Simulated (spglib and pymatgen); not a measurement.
HoB4Os: orthorhombic, a = 5.9625 Å, b = 11.5304 Å, c = 3.5645 Å, α = 90.00°, β = 90.00°, γ = 90.00°.

**Question.** Compute d for (0 -1 2) and (3 -2 1) and their interplanar angle.

**Answer.** d(0 -1 2) = 1.761 Å, d(3 -2 1) = 1.662 Å, angle between normals 59.7°; both lie in the zone [121].

**Question.** Compute d for (-1 -1 3) and (2 -1 2) and their interplanar angle.

**Answer.** d(-1 -1 3) = 1.159 Å, d(2 -1 2) = 1.516 Å, angle between normals 41.9°; both lie in the zone [183].

**Question.** Give the spacings of the planes (3 -1 0) and (-1 0 1) and the angle between them.

**Answer.** d(3 -1 0) = 1.959 Å, d(-1 0 1) = 3.059 Å, angle between normals 120.4°; both lie in the zone [-1 -3 -1].

The structure is the DFT-relaxed one (GGA, GGA+U or r2SCAN) of Materials Project entry mp-1190601. (spglib and pymatgen; tolerance 0.01 Å.)
